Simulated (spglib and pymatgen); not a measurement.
# CrSb₂: one structure

A powder of CrSb₂ is tetragonal.

Simulated powder pattern, Cu Kα, λ = 1.54184 Å (kinematic, ideal powder, no thermal factors, no anomalous dispersion; the 18 strongest lines at most, above 1 %, up to 2θ = 90°):

```
2θ (°)  I/Imax (%)
------  ----------
27.32          2.9
30.99           17
34.43          100
36.73           19
39.03          4.7
41.79           20
43.86           24
54.67          4.7
57.37           23
60.14          5.0
60.65           13
63.76          3.2
64.61          4.9
65.74          9.3
69.20           15
78.20          6.3
81.06           11
81.38          7.4
```

Index the lines and give the lattice centring and cell parameters.

Centring I, a = 6.5278 Å, b = 6.5278 Å, c = 5.7705 Å, α = 90.00°, β = 90.00°, γ = 90.00°. Lines: 27.32° (200), 30.99° (002), 34.43° (211), 36.73° (112), 39.03° (220), 41.79° (202), 43.86° (310), 54.67° (312), 57.37° (213), 60.14° (330), 60.65° (411), 63.76° (420), 64.61° (004), 65.74° (402), 69.20° (332), 78.20° (413), 81.06° (521), 81.38° (314). The structure behind the pattern has space group I4/mcm (No. 140); the lines alone need not fix it.

Coordinates from mp-2666 of the Materials Project (computed, not measured). Analysis: spglib and pymatgen, 0.01 Å.
